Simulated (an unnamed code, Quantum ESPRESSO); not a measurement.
# Ir(100) under a row of overlayers, part 6 of 9

Which overlayers raise and which lower the work function of Ir(100), and does electronegativity predict it?

Quantum ESPRESSO 7.5; plane-wave DFT, PBE, GBRV ultrasoft pseudopotentials; geometry by the unnamed code with PAW datasets.

So far. Step 7 (Projected density of states, O overlayer): The atomic orbitals miss 0.1 % of the occupied states; for empty states the projections can miss much more. Step 8 (Geometry from the unnamed code, S overlayer): The relaxation lowers the energy by 8 meV an atom. Held were the atoms numbered 1, 2 and 3; the forces quoted are those on the free ones.

## Step 9: Ground state, S overlayer

Level of this step: plane-wave DFT, PBE, GBRV ultrasoft pseudopotentials (Quantum ESPRESSO 7.5).

Input file S.esm.in:

```
&control
  prefix = 'S.esm'
  outdir = './out'
  pseudo_dir = './pseudo'
  calculation = 'scf'
  tprnfor = .true.
/
&system
  ibrav = 0
  nat = 6
  ntyp = 2
  ecutwfc = 40
  ecutrho = 200
  occupations = 'smearing'
  smearing = 'mv'
  degauss = 0.02
  assume_isolated = 'esm'
  esm_bc = 'bc1'
/
&electrons
  conv_thr = 1e-07
  mixing_beta = 0.4
  electron_maxstep = 120
  mixing_mode = 'local-TF'
/
ATOMIC_SPECIES
  Ir  192.2170  ir_pbe_v1.2.uspp.F.UPF
  S   32.0600  s_pbe_v1.4.uspp.F.UPF
CELL_PARAMETERS angstrom
  2.71529003980000 0.00000000000000 0.00000000000000
  0.00000000000000 2.71529003980000 0.00000000000000
  0.00000000000000 0.00000000000000 26.68000000000000
ATOMIC_POSITIONS crystal
  Ir  0.000000000000 0.000000000000 -0.175203103645
  Ir  0.500000000000 0.500000000000 -0.103239085645
  Ir  0.000000000000 0.000000000000 -0.031275067645
  Ir  0.500000000000 0.500000000000 0.042434933778
  Ir  0.000000000000 -0.000000000000 0.117370850956
  S   0.500000000000 0.500000000000 0.175203103645
K_POINTS automatic
  10 10 1 0 0 0
```

Launch:

```
> OMP_NUM_THREADS=1 mpirun -n 4 pw.x -nk 4 -in S.esm.in > S.esm.out
```

What it wrote:

```text
[banner, memory and clock lines left out]
Program PWSCF v.7.5 starts

          URL

     Message from routine setup:
     using ibrav=0 with symmetry is DISCOURAGED, use correct ibrav instead

     G-vector sticks info

     bravais-lattice index     =            0
     lattice parameter (alat)  =       5.1312  a.u.
     unit-cell volume          =    1327.4399 (a.u.)^3
     number of atoms/cell      =            6
     number of atomic types    =            2
     number of electrons       =        81.00
     number of Kohn-Sham states=           49
     kinetic-energy cutoff     =      40.0000  Ry
     charge density cutoff     =     200.0000  Ry
     scf convergence threshold =      1.0E-07
     mixing beta               =       0.4000
     number of iterations used =            8  local-TF  mixing
     Exchange-correlation=  SLA  PW   PBX  PBC
                           (   1   4   3   4   0   0   0)

     Effective Screening Medium Method
     Boundary Conditions: Vacuum-Slab-Vacuum
     total charge in unit cell        =   0.0000
     grid points for fit at edges     =        4

     celldm(1)=   5.131155  celldm(2)=   0.000000  celldm(3)=   0.000000
     celldm(4)=   0.000000  celldm(5)=   0.000000  celldm(6)=   0.000000

     crystal axes: (cart. coord. in units of alat)
               a(1) = (   1.000000   0.000000   0.000000 )
               a(2) = (   0.000000   1.000000   0.000000 )
               a(3) = (   0.000000   0.000000   9.825838 )

     reciprocal axes: (cart. coord. in units 2 pi/alat)
               b(1) = (  1.000000  0.000000  0.000000 )
               b(2) = (  0.000000  1.000000  0.000000 )
               b(3) = (  0.000000  0.000000  0.101772 )

     PseudoPot. # 1 for Ir read from file:
     ./pseudo/ir_pbe_v1.2.uspp.F.UPF
     Pseudo is Ultrasoft + core correction, Zval = 15.0
     Generated by new atomic code, or converted to UPF format
     Using radial grid of  983 points,  7 beta functions with:
                l(1) =   0
                l(2) =   0
                l(3) =   1
                l(4) =   1
                l(5) =   1
                l(6) =   2
                l(7) =   2
     Q(r) pseudized with  8 coefficients,  rinner =    1.400   1.400   1.400
                                                       1.400   1.400

     PseudoPot. # 2 for S  read from file:
     ./pseudo/s_pbe_v1.4.uspp.F.UPF
     Pseudo is Ultrasoft + core correction, Zval =  6.0
     Generated by new atomic code, or converted to UPF format
     Using radial grid of  907 points,  6 beta functions with:
                l(1) =   0
                l(2) =   0
                l(3) =   1
                l(4) =   1
                l(5) =   2
                l(6) =   2
     Q(r) pseudized with  8 coefficients,  rinner =    1.300   1.300   1.300
                                                       1.300   1.300

     atomic species   valence    mass     pseudopotential
     Ir               15.00   192.21700     Ir( 1.00)
     S                 6.00    32.06000     S ( 1.00)

      8 Sym. Ops. (no inversion) found

   Cartesian axes

     site n.     atom                  positions (alat units)
         1        Ir     tau(   1) = (   0.0000000   0.0000000  -1.7215173  )
         2        Ir     tau(   2) = (   0.5000000   0.5000000  -1.0144105  )
         3        Ir     tau(   3) = (   0.0000000   0.0000000  -0.3073037  )
         4        Ir     tau(   4) = (   0.5000000   0.5000000   0.4169588  )
         5        Ir     tau(   5) = (   0.0000000   0.0000000   1.1532670  )
         6        S      tau(   6) = (   0.5000000   0.5000000   1.7215173  )

     number of k points=    21  Marzari-Vanderbilt smearing, width (Ry)=  0.0200
                       cart. coord. in units 2pi/alat
        k(    1) = (   0.0000000   0.0000000   0.0000000), wk =   0.0200000
        k(    2) = (   0.0000000   0.1000000   0.0000000), wk =   0.0800000
        k(    3) = (   0.0000000   0.2000000   0.0000000), wk =   0.0800000
        k(    4) = (   0.0000000   0.3000000   0.0000000), wk =   0.0800000
        k(    5) = (   0.0000000   0.4000000   0.0000000), wk =   0.0800000
        k(    6) = (   0.0000000  -0.5000000   0.0000000), wk =   0.0400000
        k(    7) = (   0.1000000   0.1000000   0.0000000), wk =   0.0800000
        k(    8) = (   0.1000000   0.2000000   0.0000000), wk =   0.1600000
        k(    9) = (   0.1000000   0.3000000   0.0000000), wk =   0.1600000
        k(   10) = (   0.1000000   0.4000000   0.0000000), wk =   0.1600000
        k(   11) = (   0.1000000  -0.5000000   0.0000000), wk =   0.0800000
        k(   12) = (   0.2000000   0.2000000   0.0000000), wk =   0.0800000
        k(   13) = (   0.2000000   0.3000000   0.0000000), wk =   0.1600000
        k(   14) = (   0.2000000   0.4000000   0.0000000), wk =   0.1600000
        k(   15) = (   0.2000000  -0.5000000   0.0000000), wk =   0.0800000
        k(   16) = (   0.3000000   0.3000000   0.0000000), wk =   0.0800000
        k(   17) = (   0.3000000   0.4000000   0.0000000), wk =   0.1600000
        k(   18) = (   0.3000000  -0.5000000   0.0000000), wk =   0.0800000
        k(   19) = (   0.4000000   0.4000000   0.0000000), wk =   0.0800000
        k(   20) = (   0.4000000  -0.5000000   0.0000000), wk =   0.0800000
        k(   21) = (  -0.5000000  -0.5000000   0.0000000), wk =   0.0200000

     Dense  grid:    63583 G-vectors     FFT dimensions: (  24,  24, 240)

     Smooth grid:    45511 G-vectors     FFT dimensions: (  24,  24, 216)

     Initial potential from superposition of free atoms

     starting charge      78.4998, renormalised to      81.0000

     negative rho (up, down):  1.822E+00 0.000E+00
     Starting wfcs are   64 randomized atomic wfcs

     Self-consistent Calculation

     iteration #  1     ecut=    40.00 Ry     beta= 0.40
     Davidson diagonalization with overlap
     c_bands:  2 eigenvalues not converged
     c_bands:  3 eigenvalues not converged
     c_bands:  1 eigenvalues not converged
     c_bands:  1 eigenvalues not converged
     c_bands:  1 eigenvalues not converged
     ethr =  1.00E-02,  avg # of iterations = 16.2

     negative rho (up, down):  1.803E+00 0.000E+00

     total energy              =    -912.04248813 Ry
     estimated scf accuracy    <     602.49231378 Ry

     iteration #  2     ecut=    40.00 Ry     beta= 0.40
     Davidson diagonalization with overlap
     c_bands:  2 eigenvalues not converged
     c_bands:  3 eigenvalues not converged
     c_bands:  1 eigenvalues not converged
     c_bands:  3 eigenvalues not converged
[...]
-55.1678 -54.9540 -54.8765 -54.8464 -54.7695 -54.6480 -54.5551 -54.4257
   -54.3958 -54.3687 -54.3539 -54.2472 -53.9573 -53.6485 -53.6317 -19.7924
   -13.7506 -12.3192 -12.1990 -11.5115 -11.1258 -10.6174 -10.0139  -9.9062
    -9.5706  -9.4200  -9.0753  -8.8826  -8.7888  -8.5018  -8.2606  -8.1949
    -8.0672  -7.7384  -7.5431  -6.9143  -6.5682  -5.9843  -5.3105  -4.9752
    -4.6778  -4.5900  -4.3683  -3.9288  -3.6849  -3.5606  -2.4114  -0.6597
    -0.0093

          k = 0.1000-0.5000 0.0000 (  5684 PWs)   bands (ev):

   -55.2080 -54.9587 -54.9105 -54.8763 -54.7666 -54.6629 -54.5489 -54.4140
   -54.3988 -54.3858 -54.3598 -54.2475 -53.9896 -53.6469 -53.6292 -19.4807
   -14.1711 -12.2680 -12.1655 -11.5063 -10.9503 -10.3264 -10.1309  -9.8392
    -9.6177  -9.4314  -9.3068  -9.0521  -8.7752  -8.6049  -8.2422  -8.1564
    -7.8285  -7.7717  -7.4042  -6.8974  -6.1149  -5.8497  -5.1340  -5.0000
    -4.4774  -4.2321  -4.0159  -3.6103  -2.6428  -2.5355  -2.0530  -1.9827
    -0.3422

          k = 0.2000 0.2000 0.0000 (  5655 PWs)   bands (ev):

   -54.9562 -54.9137 -54.9009 -54.7690 -54.6676 -54.6116 -54.5193 -54.4504
   -54.4218 -54.3540 -54.3299 -54.2917 -53.7475 -53.7450 -53.6521 -20.6714
   -13.3212 -12.4795 -11.7252 -11.0943 -11.0899 -10.5620 -10.4071 -10.2104
    -9.9685  -9.8114  -9.7739  -9.5694  -8.8405  -8.6121  -8.0276  -7.6908
    -7.6633  -7.6138  -7.5419  -7.2109  -6.9963  -6.8427  -6.4497  -5.8838
    -5.8045  -5.4324  -4.8601  -4.4625  -4.1558  -3.6951  -3.0499  -1.3452
     0.3061

          k = 0.2000 0.3000 0.0000 (  5667 PWs)   bands (ev):

   -55.0459 -54.9352 -54.8909 -54.7697 -54.7571 -54.6331 -54.5763 -54.4858
   -54.4474 -54.3821 -54.3565 -54.3194 -53.8625 -53.7381 -53.6467 -20.0493
   -12.5677 -12.1320 -11.8176 -11.2700 -10.8849 -10.5607 -10.4960 -10.0942
    -9.9391  -9.6097  -9.4481  -9.3961  -9.1565  -8.7393  -8.3912  -8.1713
    -7.6414  -7.3199  -7.1652  -7.1095  -6.7123  -6.4152  -6.1329  -6.0302
    -5.3935  -5.0810  -4.6545  -4.4256  -4.0041  -3.6464  -2.3015  -0.5734
     1.0141

          k = 0.2000 0.4000 0.0000 (  5683 PWs)   bands (ev):

   -55.1515 -54.9325 -54.8784 -54.8509 -54.8209 -54.6599 -54.5660 -54.4915
   -54.4604 -54.3987 -54.3842 -54.3355 -53.9519 -53.7316 -53.6431 -19.4125
   -13.2576 -11.9545 -11.7198 -11.3678 -10.9651 -10.7983 -10.5530 -10.3023
    -9.8714  -9.6896  -9.1258  -8.9484  -8.9062  -8.5898  -8.5432  -8.3542
    -7.5992  -7.3731  -7.2343  -6.7677  -6.4396  -5.5208  -5.3399  -5.0741
    -4.7433  -4.3646  -4.3035  -4.2130  -3.7052  -2.8507  -1.4691  -0.1636
     0.7223

          k = 0.2000-0.5000 0.0000 (  5682 PWs)   bands (ev):

   -55.1915 -54.9351 -54.8862 -54.8729 -54.8534 -54.6719 -54.5513 -54.4687
   -54.4656 -54.4282 -54.3933 -54.3381 -53.9847 -53.7292 -53.6418 -19.1132
   -13.7031 -11.9469 -11.6904 -11.4561 -11.1012 -10.7083 -10.5590 -10.4635
    -9.7911  -9.7733  -9.0554  -9.0138  -8.6922  -8.6110  -8.3962  -8.2948
    -7.5889  -7.4318  -7.0746  -6.8616  -5.8309  -5.6362  -5.0547  -5.0047
    -4.4699  -4.0744  -4.0037  -3.8009  -1.9534  -1.7162  -1.1305  -1.0127
    -0.0497

          k = 0.3000 0.3000 0.0000 (  5683 PWs)   bands (ev):

   -55.0345 -55.0212 -54.9093 -54.7642 -54.7420 -54.7110 -54.5981 -54.5625
   -54.4658 -54.4324 -54.3981 -54.3611 -53.8559 -53.8553 -53.6418 -19.4600
   -12.1855 -12.0632 -11.8151 -11.1228 -10.9554 -10.7791 -10.6479 -10.4325
   -10.1235  -9.9497  -9.7539  -9.1679  -9.0694  -8.7341  -8.5383  -7.6962
    -6.9844  -6.6665  -6.5410  -6.5173  -6.3157  -6.2243  -5.9267  -5.8607
    -5.5013  -4.8690  -4.6747  -4.2370  -3.8638  -3.0583  -1.6345  -0.3060
     1.0587

          k = 0.3000 0.4000 0.0000 (  5687 PWs)   bands (ev):

   -55.1328 -55.0162 -54.8957 -54.8321 -54.8065 -54.6971 -54.6041 -54.5675
   -54.4970 -54.4497 -54.4295 -54.3919 -53.9470 -53.8504 -53.6383 -18.8593
   -12.8903 -12.3927 -11.6552 -11.3200 -11.2896 -11.1164 -10.8329 -10.5627
   -10.4319  -9.9765  -9.6738  -9.1933  -8.7722  -8.1841  -7.9813  -7.6006
    -6.8118  -6.5010  -6.2800  -6.0201  -6.0143  -5.3114  -5.2906  -4.9118
    -4.5953  -4.4175  -4.1929  -4.0582  -3.4164  -2.0820  -0.8402  -0.0537
     1.0702

          k = 0.3000-0.5000 0.0000 (  5708 PWs)   bands (ev):

   -55.1724 -55.0130 -54.8922 -54.8661 -54.8372 -54.6974 -54.6055 -54.5281
   -54.5188 -54.4578 -54.4513 -54.4021 -53.9808 -53.8484 -53.6371 -18.5790
   -13.2844 -12.5005 -11.6142 -11.4497 -11.4345 -11.3287 -10.9459 -10.6727
   -10.5560  -9.9879  -9.6903  -8.7698  -8.6979  -7.8718  -7.7360  -7.6869
    -6.8797  -6.5670  -6.1869  -6.1250  -5.4875  -5.4302  -4.8182  -4.5830
    -4.3688  -4.0807  -3.8492  -3.6448  -1.5205  -1.2857  -0.5116  -0.0013
     0.0332

          k = 0.4000 0.4000 0.0000 (  5692 PWs)   bands (ev):

   -55.1214 -55.1177 -54.8757 -54.8462 -54.8442 -54.7012 -54.6526 -54.5785
   -54.5139 -54.4957 -54.4700 -54.4135 -53.9442 -53.9430 -53.6346 -18.3016
   -12.9607 -12.8561 -12.0190 -11.7495 -11.5427 -11.3937 -11.1593 -10.8832
   -10.3543 -10.1820 -10.1728  -9.2412  -8.6775  -7.6598  -7.0735  -7.0716
    -6.2681  -5.7021  -5.5271  -5.1216  -5.0691  -4.9363  -4.5631  -4.3660
    -4.2968  -4.1778  -4.1233  -3.5927  -3.0598  -1.3401  -0.7157   0.4486
     0.4739

          k = 0.4000-0.5000 0.0000 (  5712 PWs)   bands (ev):

   -55.1588 -55.1153 -54.8733 -54.8726 -54.8560 -54.6981 -54.6658 -54.5481
   -54.5442 -54.4995 -54.4945 -54.4219 -53.9784 -53.9424 -53.6332 -18.0458
   -13.1434 -12.9819 -12.1000 -11.9929 -11.6226 -11.5983 -11.2313 -11.1374
   -10.5102 -10.3343 -10.0828  -8.8440  -8.7402  -7.3043  -7.0597  -6.9237
    -6.1773  -5.7424  -5.1895  -4.9090  -4.7330  -4.6586  -4.4465  -4.0430
    -3.9584  -3.8377  -3.5943  -3.3642  -1.4359  -1.3727  -0.9081   0.2502
     0.3607

          k =-0.5000-0.5000 0.0000 (  5720 PWs)   bands (ev):

   -55.1543 -55.1543 -54.8857 -54.8857 -54.8545 -54.6869 -54.6869 -54.5447
   -54.5447 -54.5198 -54.5189 -54.4277 -53.9777 -53.9777 -53.6318 -17.8046
   -13.1372 -13.1372 -12.2941 -12.2559 -11.6179 -11.6179 -11.5277 -11.4908
   -10.5036 -10.3061 -10.3061  -8.6026  -8.6026  -7.5168  -6.5470  -6.5470
    -6.3574  -5.7375  -4.8852  -4.4586  -4.4031  -4.4031  -3.8620  -3.6674
    -3.4270  -3.3934  -3.3015  -2.6483  -1.7306  -1.7306  -1.0355   0.4566
     0.4567

     the Fermi energy is    -4.9411 ev

!    total energy              =    -932.82848078 Ry
     estimated scf accuracy    <       0.00000003 Ry
     smearing contrib. (-TS)   =       0.00013154 Ry
     internal energy E=F+TS    =    -932.82861232 Ry

     The total energy is F=E-TS. E is the sum of the following terms:
     one-electron contribution =   20746.49164196 Ry
     hartree contribution      =  -10383.78881725 Ry
     xc contribution           =    -260.47785878 Ry
     ewald contribution        =  -11035.05357825 Ry

     convergence has been achieved in  54 iterations

     negative rho (up, down):  1.562E+00 0.000E+00

     Forces acting on atoms (cartesian axes, Ry/au):

     atom    1 type  1   force =     0.00000000    0.00000000    0.02357637
     atom    2 type  1   force =     0.00000000    0.00000000   -0.03329338
     atom    3 type  1   force =     0.00000000    0.00000000    0.00964307
     atom    4 type  1   force =     0.00000000    0.00000000    0.00053360
     atom    5 type  1   force =     0.00000000    0.00000000   -0.00010699
     atom    6 type  2   force =     0.00000000    0.00000000   -0.00046238

     Total force =     0.041926     Total SCF correction =     0.001752

     XML data file, charge density, pseudopotentials, collected wavefunctions

Note: The following floating-point exceptions are signalling: IEEE_DIVIDE_BY_ZERO IEEE_UNDERFLOW_FLAG IEEE_DENORMAL
Note: The following floating-point exceptions are signalling: IEEE_DIVIDE_BY_ZERO IEEE_UNDERFLOW_FLAG IEEE_DENORMAL
Note: The following floating-point exceptions are signalling: IEEE_DIVIDE_BY_ZERO IEEE_UNDERFLOW_FLAG IEEE_DENORMAL
Note: The following floating-point exceptions are signalling: IEEE_DIVIDE_BY_ZERO IEEE_UNDERFLOW_FLAG IEEE_DENORMAL
```

Read from the output:

```
free energy                                                    : -12691.7780 eV
Fermi energy                                                   : -4.941 eV
vacuum line at the lower end of the cell, over the Fermi level : 5.552 eV
vacuum line at the upper end of the cell, over the Fermi level : 4.330 eV
```

The potential energy, planar mean oscillates, so the rows of the table below give means over windows of 1.89 Å about each position, cut where the curve ends. Its maxima inside the range that stand out by 2 % of the span (Å: eV): -3.7: -3.99, -1.8: -4.23, 0.1: -3.72, 2.1: -3.44, 4.0: -8.83. Its minima: -4.7: -22.4, -2.8: -22.9, -0.9: -22.9, 1.1: -22.9, 3.1: -23.7, 4.7: -18.5.

Electrostatic potential energy of an electron; zero at the Fermi level. The potential energy, planar mean by z; means over each step:

| z (Å) | potential energy, planar mean (eV) |
| --- | --- |
| -12.39 | 5.55 |
| -10.50 | 5.55 |
| -8.61 | 5.55 |
| -6.72 | 4.86 |
| -4.83 | -12.7 |
| -2.94 | -14.1 |
| -1.05 | -14.2 |
| 0.84 | -13.9 |
| 2.73 | -14.2 |
| 4.62 | -11.3 |
| 6.51 | 3.69 |
| 8.40 | 4.33 |
| 10.29 | 4.33 |
| 12.18 | 4.33 |

The covered face stands at 4.33 eV against 5.56 eV when clean.

Inside the slab this potential holds the local part of the pseudopotentials, which can be repulsive at the nuclei; only its value in the vacuum has a meaning of its own.

[end of part 6 of 9]

[Logs are printed without paths, hosts, clocks, repeated set-up lines and the standing remarks that a program may print on its own settings, such as how far it seeks lower states.]

[Hosts, paths, dates, database ids (printed as entryN), source tags and the programs' standing remarks are cut or masked in the printed files.]

[Maps of the electrostatic potential energy from the unnamed code leave out the sawtooth potential of an applied field or a dipole correction, so their vacuum need not be flat; planar profiles and work functions include it.]
